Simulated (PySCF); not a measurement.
Gas-phase reaction: GeH3F + H → GeH4 + F

Energies from PySCF, thermal terms from the rigid-rotor harmonic-oscillator model, ideal gas at 1 bar. † marks an energy on the PBE0/def2-TZVP geometry and frequencies; other levels use their own. MP2 and CCSD(T) freeze the core. 6-31G* has spherical d functions here. Open shells (unrestricted): H (multiplicity 2), F (multiplicity 2, electronic degeneracy 6); the rest are closed-shell singlets. Spin-orbit splitting is ignored; it lowers the true energy and changes the entropy of F. B3LYP is the form with VWN-RPA correlation. Ge: all electrons, no relativistic terms. MP2 isn't extrapolated to the basis-set limit; its ΔH°(298 K) is 187.7 kJ in def2-SVP and 205.8 kJ in def2-TZVPP. CCSD(T) isn't extrapolated to the basis-set limit; its ΔH°(298 K) is 147.4 kJ in def2-SVP and 163.5 kJ in def2-TZVPP. The harmonic model lacks anharmonicity and excited electronic states, which grow with temperature; levels with a mode under 35 cm⁻¹ are left out.

ΔH° and ΔS° at 298 K: B3LYP/6-31G* 157 kJ, 11 J/K; B3LYP/def2-TZVP† 164 kJ, 11 J/K; CCSD(T)/def2-TZVPP† 163 kJ, 11 J/K; MP2/def2-TZVPP† 206 kJ, 11 J/K; PBE/def2-SVP 193 kJ, 11 J/K; PBE0/def2-QZVP† 171 kJ, 11 J/K.

With the heat capacities included, give log10 K (1 bar) at 500, 600, 800, 2000, 2500 K from B3LYP/6-31G*, B3LYP/def2-TZVP†, CCSD(T)/def2-TZVPP†, MP2/def2-TZVPP†, PBE/def2-SVP, PBE0/def2-QZVP†.


```tsv
T (K)	B3LYP/6-31G*	B3LYP/def2-TZVP†	CCSD(T)/def2-TZVPP†	MP2/def2-TZVPP†	PBE/def2-SVP	PBE0/def2-QZVP†
500	-15.9	-16.6	-16.5	-21.0	-19.6	-17.4
600	-13.2	-13.8	-13.7	-17.4	-16.3	-14.4
800	-9.8	-10.3	-10.2	-13.0	-12.2	-10.7
2000	-3.8	-4.0	-4.0	-5.1	-4.8	-4.2
2500	-3.1	-3.2	-3.2	-4.1	-3.8	-3.4
```
